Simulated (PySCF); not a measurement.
Gas-phase reaction: C₄H₈ (isobutene) ⇌ CH₄ + C₃H₄ (propyne)

Method: PySCF energies plus ideal-gas RRHO corrections (1 bar). 'Table' is the NASA 1993 thermochemical table (part measured, part estimated). † marks an energy on the PBE0/def2-TZVP geometry and frequencies; other levels use their own. All species are closed-shell singlets. B3LYP is the form with VWN-RPA correlation.

Levels: a) M06-2X/def2-TZVP†; b) PBE/def2-SVP; c) B3LYP/def2-TZVP†; d) LDA/def2-TZVP†; e) PBE0/def2-SVP†.

Problem. Order the levels by the distance of their ΔH°(298 K) from the table for this reaction, closest first.

Solution. a (+1 kJ), c (-13 kJ), b (+22 kJ), e (+30 kJ), d (+50 kJ)

The table gives 127 kJ. The order holds for this reaction alone, and for the 1993 entries, some of which have been revised since.
